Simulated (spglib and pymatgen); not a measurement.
```cif
data_Co2Mn2Nd4O12
_chemical_formula_sum 'Nd4 Mn2 Co2 O12'
_space_group_name_H-M_alt 'P21/c'
_space_group_IT_number 14
_space_group_name_Hall '-P 2ybc'
_cell_length_a 5.45194
_cell_length_b 5.63626
_cell_length_c 9.48479
_cell_angle_alpha 90.000
_cell_angle_beta 125.081
_cell_angle_gamma 90.000
loop_
_atom_site_label
_atom_site_type_symbol
_atom_site_symmetry_multiplicity
_atom_site_Wyckoff_symbol
_atom_site_fract_x
_atom_site_fract_y
_atom_site_fract_z
_atom_site_occupancy
Nd1 Nd 4 e 0.26336 0.05684 0.24979 1
Mn1 Mn 2 b 0.50000 0.50000 0.50000 1
Co1 Co 2 c 0.00000 0.00000 0.50000 1
O1 O 4 e 0.17077 0.47794 0.25716 1
O2 O 4 e 0.35008 0.28509 0.04684 1
O3 O 4 e 0.25840 0.80117 0.04458 1
```

Question: Decompose the zone-centre vibrations into irreducible representations and say which are IR or Raman active.

Answer: Point group 2/m, 20 atoms in the primitive cell, 60 modes. Γ = 12Ag + 12Bg + 18Au + 18Bu. Acoustic: Au + 2Bu. IR active: 17Au + 16Bu. Raman active: 12Ag + 12Bg. Silent: none. (Labels as in phonopy's character tables, standard setting.)

Structure: Materials Project mp-19336, relaxed with DFT. Analysis: spglib and pymatgen, 0.01 Å.
